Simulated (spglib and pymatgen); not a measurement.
```
CELL_PARAMETERS angstrom
      4.36168     0.00000     0.00000
     -2.18084     3.77733     0.00000
      0.00000     0.00000     7.12271
ATOMIC_POSITIONS crystal
  Be 0.00000 0.00000 0.00000
  Be 0.00000 0.00000 0.50000
  Be 0.83103 0.66207 0.25000
  Be 0.16897 0.33793 0.75000
  Be 0.16897 0.83103 0.75000
  Be 0.83103 0.16897 0.25000
  Be 0.33793 0.16897 0.25000
  Be 0.66207 0.83103 0.75000
  Re 0.33333 0.66667 0.06118
  Re 0.66667 0.33333 0.93882
  Re 0.66667 0.33333 0.56118
  Re 0.33333 0.66667 0.43882
```

### Question
Give it as an XYZ file.

### Answer

```xyz
12
Lattice="4.3617 0.0000 0.0000 -2.1808 3.7773 0.0000 0.0000 0.0000 7.1227" Properties=species:S:1:pos:R:3 pbc="T T T"
Be     0.0000     0.0000     0.0000
Be     0.0000     0.0000     3.5614
Be     2.1808     2.5009     1.7807
Be     0.0000     1.2765     5.3420
Be    -1.0754     3.1391     5.3420
Be     3.2562     0.6382     1.7807
Be     1.1055     0.6382     1.7807
Be     1.0754     3.1391     5.3420
Re     0.0000     2.5182     0.4358
Re     2.1808     1.2591     6.6869
Re     2.1808     1.2591     3.9971
Re     0.0000     2.5182     3.1256
```

The structure is the DFT-relaxed one (GGA, GGA+U or r2SCAN) of Materials Project entry mp-11275. (spglib and pymatgen; tolerance 0.01 Å.)
